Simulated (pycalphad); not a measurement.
Effect of Cu content in Al-Mg-Cu

All values are pycalphad results on the COST 507 light-alloy database (1999) (1 atm), not direct measurements. These are 1990s assessments: newer ones move some temperatures and phases. Amounts are mole fractions of atoms. Kinetics are ignored, which matters at the lower temperatures.

Problem. One of these alloys has its liquidus at 920 K, its solidus at 843 K, and holds fcc 0.95, SPHASE 0.05, ALCU_THETA under 0.01 at 420 K. Which?
A. Al-1.088Mg-8.735Cu (wt.%)
B. Al-1.126Mg-3.012Cu (wt.%)
C. Al-1.106Mg-5.922Cu (wt.%)
D. Al-1.004Mg-21.49Cu (wt.%)

Solution. B, Al-1.126Mg-3.012Cu (wt.%). The others: Al-1.106Mg-5.922Cu (wt.%), liquidus 912, solidus 802; Al-1.088Mg-8.735Cu (wt.%), liquidus 905, solidus 801; Al-1.004Mg-21.49Cu (wt.%), liquidus 865, solidus 795

Database names, with the compositions (at.%) that they take in these runs: SPHASE: Al 50 Mg 25 Cu 25; ALCU_THETA: Al 67 Cu 32.
